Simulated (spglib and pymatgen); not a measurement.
Space group Cmcm (No. 63); a = 4.0283 Å, b = 15.2198 Å, c = 6.5465 Å, α = β = γ = 90.00°

```json
[
 {"atom": "Er", "site": "4c", "symmetry": "m2m", "x": "0.0000", "y": "0.1189", "z": "0.2500"},
 {"atom": "Al", "site": "4b", "symmetry": "2/m..", "x": "0.0000", "y": "0.5000", "z": "0.0000"},
 {"atom": "Al", "site": "4c", "symmetry": "m2m", "x": "0.0000", "y": "0.0759", "z": "0.7500"},
 {"atom": "Al", "site": "8f", "symmetry": "m..", "x": "0.0000", "y": "0.3115", "z": "0.0529"},
 {"atom": "Ni", "site": "4c", "symmetry": "m2m", "x": "0.0000", "y": "0.2264", "z": "0.7500"}
]
```

Which reflections appear in the electron diffraction pattern down [010]?

one of each Friedel pair, out to 0.79 1/Å (kinematic intensities, thin crystal, no double diffraction; above 0.5 % of the strongest):

```
hkl     g (1/Å)  d (Å)  I (%)
------  -------  -----  -----
002       0.306  3.273     22
200       0.496  2.014    100
202       0.583  1.715     11
2 0 -2    0.583  1.715     11
004       0.611  1.637     45
204       0.787  1.270     26
2 0 -4    0.787  1.270     26
```

Structure: Materials Project mp-31183, relaxed with DFT. (spglib and pymatgen; tolerance 0.01 Å.)
